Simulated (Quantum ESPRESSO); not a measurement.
## Worked example: self-consistent single point of Ca2GaCu2 (Immm, 5 atoms in the cell) in Quantum ESPRESSO

Method: PBEsol, GBRV 1.5 ultrasoft (PBESOL) pseudopotentials (plane waves; Quantum ESPRESSO 7.5).

Input:

```fortran
&control
 calculation = 'scf',
 outdir = './tmp/',
 pseudo_dir = './',
 tprnfor = .true.,
 tstress = .true.,
/
&system
 ibrav = 11,
 celldm(1) = 8.2651405047,
 celldm(2) = 1.247745856849,
 celldm(3) = 2.094435314162,
 nat = 5,
 ntyp = 3,
 ecutwfc = 50,
 ecutrho = 400,
 occupations = 'smearing',
 smearing = 'fermi-dirac',
 degauss = 0.0073499,
/
&electrons
 conv_thr = 1e-10,
/
ATOMIC_SPECIES
Ca    40.0780  ca_pbesol_v1.uspp.F.UPF
Ga    69.7230  ga_pbesol_v1.4.uspp.F.UPF
Cu    63.5460  cu_pbesol_v1.2.uspp.F.UPF
ATOMIC_POSITIONS angstrom
Ca   -2.1868620000    0.0000000000    2.7984356462
Ca    0.0000000000   -2.7286480000    1.7818053538
Ga    0.0000000000    0.0000000000    0.0000000000
Cu    0.0000000000   -1.3450597451    4.5802410000
Cu   -2.1868620000   -1.3835882549    0.0000000000
K_POINTS automatic
5 5 5  0 0 0
```

Output, abridged:

```
     G-vector sticks info
     --------------------
     sticks:   dense  smooth     PW     G-vecs:    dense   smooth      PW
     Sum        2647    1323    395                99633    35227    5687

     bravais-lattice index     =           11
     lattice parameter (alat)  =       8.2651  a.u.
     unit-cell volume          =     737.7578 (a.u.)^3
     number of atoms/cell      =            5
     number of atomic types    =            3
     number of electrons       =        77.00
     number of Kohn-Sham states=           47
     kinetic-energy cutoff     =      50.0000  Ry
     charge density cutoff     =     400.0000  Ry
     scf convergence threshold =      1.0E-10
     mixing beta               =       0.7000
     number of iterations used =            8  plain     mixing
     Exchange-correlation= SLA  PW   PSX  PSC
                           (   1   4  10   8   0   0   0)

     crystal axes: (cart. coord. in units of alat)
               a(1) = (   0.500000   0.623873   1.047218 )
               a(2) = (  -0.500000   0.623873   1.047218 )
               a(3) = (  -0.500000  -0.623873   1.047218 )

     reciprocal axes: (cart. coord. in units 2 pi/alat)
               b(1) = (  1.000000  0.000000  0.477456 )
               b(2) = ( -1.000000  0.801445  0.000000 )
               b(3) = (  0.000000 -0.801445  0.477456 )

     ./ca_pbesol_v1.uspp.F.UPF
     Pseudo is Ultrasoft + core correction, Zval = 10.0
     Using radial grid of  845 points,  6 beta functions with:
     Q(r) pseudized with  8 coefficients,  rinner =    1.500   1.500   1.500
                                                       1.500   1.500

     ./ga_pbesol_v1.4.uspp.F.UPF
     Pseudo is Ultrasoft + core correction, Zval = 19.0
     Using radial grid of  871 points,  6 beta functions with:
     Q(r) pseudized with  8 coefficients,  rinner =    1.250   1.250   1.250
                                                       1.250   1.250

     ./cu_pbesol_v1.2.uspp.F.UPF
     Pseudo is Ultrasoft + core correction, Zval = 19.0
     Using radial grid of  867 points,  6 beta functions with:
     Q(r) pseudized with  8 coefficients,  rinner =    1.150   1.150   1.150
                                                       1.150   1.150

     atomic species   valence    mass     pseudopotential
     Ca               10.00    40.07800     Ca( 1.00)
     Ga               19.00    69.72300     Ga( 1.00)
     Cu               19.00    63.54600     Cu( 1.00)

      8 Sym. Ops., with inversion, found

   Cartesian axes

     site n.     atom                  positions (alat units)
         1        Ca     tau(   1) = (  -0.5000000   0.0000000   0.6398290  )
         2        Ca     tau(   2) = (   0.0000000  -0.6238729   0.4073886  )
         3        Ga     tau(   3) = (   0.0000000   0.0000000   0.0000000  )
         4        Cu     tau(   4) = (   0.0000000  -0.3075319   1.0472177  )
         5        Cu     tau(   5) = (  -0.5000000  -0.3163410   0.0000000  )

     number of k points=    27  Fermi-Dirac smearing, width (Ry)=  0.0073
                       cart. coord. in units 2pi/alat
        k(    1) = (   0.0000000   0.0000000   0.0000000), wk =   0.0160000
        k(    2) = (   0.0000000  -0.1602891   0.0954911), wk =   0.0640000
        k(    3) = (   0.0000000  -0.3205781   0.1909823), wk =   0.0640000
   [... 24 lines left out ...]

     Dense  grid:    99633 G-vectors     FFT dimensions: (  72,  72,  72)

     Smooth grid:    35227 G-vectors     FFT dimensions: (  50,  50,  50)

     Initial potential from superposition of free atoms

     starting charge      73.9896, renormalised to      77.0000

     Self-consistent Calculation

     iteration #  1     ecut=    50.00 Ry     beta= 0.70
     Davidson diagonalization with overlap
     ethr =  1.00E-02,  avg # of iterations =  3.1

     total energy              =   -1364.99091746 Ry
     estimated scf accuracy    <      10.29167463 Ry

     iteration #  2     ecut=    50.00 Ry     beta= 0.70
     Davidson diagonalization with overlap
     ethr =  1.00E-02,  avg # of iterations =  3.0

     total energy              =   -1369.49467367 Ry
     estimated scf accuracy    <      21.30050092 Ry

     iteration #  3     ecut=    50.00 Ry     beta= 0.70
     Davidson diagonalization with overlap
     ethr =  1.00E-02,  avg # of iterations =  2.1

     total energy              =   -1371.69437506 Ry
     estimated scf accuracy    <       1.17542340 Ry

   [... 10 blocks of this kind left out ...]

     iteration # 14     ecut=    50.00 Ry     beta= 0.70
     Davidson diagonalization with overlap
     ethr =  9.39E-13,  avg # of iterations =  4.4

     total energy              =   -1371.80597928 Ry
     estimated scf accuracy    <          2.0E-09 Ry

     iteration # 15     ecut=    50.00 Ry     beta= 0.70
     Davidson diagonalization with overlap
     ethr =  9.39E-13,  avg # of iterations =  3.3

     End of self-consistent calculation

          k = 0.0000 0.0000 0.0000 (  4397 PWs)   bands (ev):

  -103.1166-103.1148 -84.6239 -84.6067 -84.5973 -60.6751 -60.6730 -60.6715
   -60.6693 -60.6375 -60.6115 -31.8495 -31.8168 -13.0481 -12.9637 -12.9583
   -12.8960 -12.8821 -12.8686  -5.1476  -5.1431  -5.1260  -5.1198  -5.1164
     1.4060   5.7175   5.7264   5.7802   5.8246   5.9962   6.2918   6.4523
     6.4985   6.7960   6.8154   7.9232   8.4677   8.6605   8.8710   9.5728
    10.2832  10.7521  10.8597  12.2279  12.8333  13.3441  13.7573

          k = 0.0000-0.1603 0.0955 (  4409 PWs)   bands (ev):

  -103.1165-103.1150 -84.6239 -84.6067 -84.5974 -60.6749 -60.6732 -60.6713
   -60.6695 -60.6351 -60.6139 -31.8466 -31.8197 -13.0377 -12.9678 -12.9561
   -12.9052 -12.8898 -12.8638  -5.1474  -5.1431  -5.1270  -5.1202  -5.1166
     1.6062   5.3318   5.8333   5.8383   5.8899   6.0622   6.2967   6.4275
     6.4679   6.6458   6.6941   7.0509   8.5174   9.1270   9.1960   9.8016
    10.6566  10.8635  11.0580  12.0539  12.5052  12.8699  13.5941

   [... 25 blocks of this kind left out ...]

     the Fermi energy is     9.2447 ev

!    total energy              =   -1371.80597928 Ry
     estimated scf accuracy    <          3.6E-11 Ry
     smearing contrib. (-TS)   =      -0.00574195 Ry
     internal energy E=F+TS    =   -1371.80023733 Ry

     The total energy is F=E-TS. E is the sum of the following terms:
     one-electron contribution =   -1226.36055051 Ry
     hartree contribution      =     637.13658753 Ry
     xc contribution           =    -148.09897017 Ry
     ewald contribution        =    -634.47730418 Ry

     convergence has been achieved in  15 iterations

     Forces acting on atoms (cartesian axes, Ry/au):

     atom    1 type  1   force =     0.00000000    0.00000000    0.00180977
     atom    2 type  1   force =    -0.00000000    0.00000000   -0.00180977
     atom    3 type  2   force =     0.00000000    0.00000000    0.00000000
     atom    4 type  3   force =     0.00000000   -0.00131175    0.00000000
     atom    5 type  3   force =     0.00000000    0.00131175    0.00000000

     Total force =     0.003161     Total SCF correction =     0.000040

          total   stress  (Ry/bohr**3)                   (kbar)     P=      -48.09
  -0.00042672   0.00000000  -0.00000000          -62.77        0.00       -0.00
  -0.00000000  -0.00030808   0.00000000           -0.00      -45.32        0.00
   0.00000000   0.00000000  -0.00024601            0.00        0.00      -36.19

   JOB DONE.
```

The run converged in 15 iterations.

The starting cell comes from a database of computed structures (which also holds hypothetical and non-ambient phases and stackings), without a prior relaxation at this level. Its lattice was rescaled by a random factor within 2.5 % of one. Spin polarisation is off. With a pressure of about -5 GPa the cell is away from its equilibrium volume at this level.

Cost on one core of a shared machine: roughly 4 min.
